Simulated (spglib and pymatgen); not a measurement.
```cif
data_Pt2Ti6
_chemical_formula_sum 'Ti6 Pt2'
_space_group_name_H-M_alt 'Pm-3n'
_space_group_IT_number 223
_space_group_name_Hall '-P 4n 2 3'
_cell_length_a 5.02576
_cell_length_b 5.02576
_cell_length_c 5.02576
_cell_angle_alpha 90.000
_cell_angle_beta 90.000
_cell_angle_gamma 90.000
loop_
_atom_site_label
_atom_site_type_symbol
_atom_site_symmetry_multiplicity
_atom_site_Wyckoff_symbol
_atom_site_fract_x
_atom_site_fract_y
_atom_site_fract_z
_atom_site_occupancy
Ti1 Ti 6 d 0.00000 0.25000 0.50000 1
Pt1 Pt 2 a 0.00000 0.00000 0.00000 1
```

Problem. Decompose the zone-centre vibrations into irreducible representations and say which are IR or Raman active.

Solution. Point group m-3m, 8 atoms in the primitive cell, 24 modes. Γ = A2g + Eg + T1g + T2g + 3T1u + 2T2u. Acoustic: T1u. IR active: 2T1u. Raman active: Eg + T2g. Silent: A2g + T1g + 2T2u. (Labels as in phonopy's character tables, standard setting.)

Coordinates from mp-2339 of the Materials Project (computed, not measured). By spglib and pymatgen, symprec 0.01 Å.
